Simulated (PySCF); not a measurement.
Gas-phase reaction: SnI4 + SnH2 ⇌ 2 SnI2 + H2

Computed with PySCF (xtb for GFN2) and rigid-rotor harmonic-oscillator thermochemistry at 1 bar. † marks an energy on the PBE0/def2-TZVP geometry and frequencies; other levels use their own. MP2 and CCSD(T) freeze the core. All species are closed-shell singlets. B3LYP is the form with VWN-RPA correlation. I, Sn: scalar-relativistic def2 core potential, no spin-orbit coupling. SnH2: computed as isolated molecules; such fragments, hydroxides, amides, oligomers or adducts are transient or little studied in the gas. MP2 isn't extrapolated to the basis-set limit; its ΔH°(298 K) is -117.4 kJ in def2-SVP and -136.0 kJ in def2-TZVPP. CCSD(T) isn't extrapolated to the basis-set limit. The harmonic model lacks anharmonicity and excited electronic states, which grow with temperature; levels with a mode under 35 cm⁻¹ are left out. Soft modes under 120 cm⁻¹ make the harmonic entropy rough for SnI4, SnI2.

ΔH° and ΔS° at 298 K: B3LYP/def2-TZVP† -179 kJ, 143 J/K; BLYP/def2-TZVP† -204 kJ, 143 J/K; CCSD(T)/def2-SVP† -122 kJ, 143 J/K; GFN2-xTB -293 kJ, 133 J/K; MP2/def2-SVP† -117 kJ, 143 J/K.

### Question
With the heat capacities included, give log10 K (1 bar) at 500, 1000, 1400, 2000, 2500 K from B3LYP/def2-TZVP†, BLYP/def2-TZVP†, CCSD(T)/def2-SVP†, GFN2-xTB, MP2/def2-SVP†.

### Answer
| T (K) | B3LYP/def2-TZVP† | BLYP/def2-TZVP† | CCSD(T)/def2-SVP† | GFN2-xTB | MP2/def2-SVP† |
|---|---|---|---|---|---|
| 500 | 26.1 | 28.8 | 20.2 | 37.6 | 19.7 |
| 1000 | 16.7 | 18.0 | 13.7 | 22.1 | 13.5 |
| 1400 | 13.9 | 14.9 | 11.8 | 17.6 | 11.7 |
| 2000 | 11.8 | 12.4 | 10.3 | 14.2 | 10.2 |
| 2500 | 10.7 | 11.3 | 9.5 | 12.5 | 9.4 |
